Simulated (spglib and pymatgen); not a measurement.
Space group C2/m (No. 12); a = 11.059 Å, b = 4.161 Å, c = 7.030 Å, α = 90.00°, β = 120.30°, γ = 90.00°

```tsv
atom	site	symmetry	x	y	z
La	4i	m	0.2224	0.5000	0.2527
Mn	4i	m	0.4582	0.0000	0.3113
N	8j	1	0.4161	0.3480	0.1239
N	4i	m	0.3488	0.0000	0.4557
```

Task: Which reflections appear in the electron diffraction pattern down [001]?

Result: one of each Friedel pair, out to 0.73 1/Å (kinematic intensities, thin crystal, no double diffraction; above 0.5 % of the strongest):

```csv
hkl,g (1/Å),d (Å),I (%)
200,0.209,4.774,27
110,0.262,3.814,37
1 -1 0,0.262,3.814,37
310,0.396,2.528,6.4
3 -1 0,0.396,2.528,6.4
400,0.419,2.387,21
020,0.481,2.080,100
220,0.524,1.907,14
2 -2 0,0.524,1.907,14
510,0.576,1.735,34
5 -1 0,0.576,1.735,34
600,0.628,1.591,13
420,0.638,1.568,19
4 -2 0,0.638,1.568,19
130,0.729,1.372,21
1 -3 0,0.729,1.372,21
```

Coordinates from mp-989589 of the Materials Project (computed, not measured). Analysis: spglib and pymatgen, 0.01 Å.
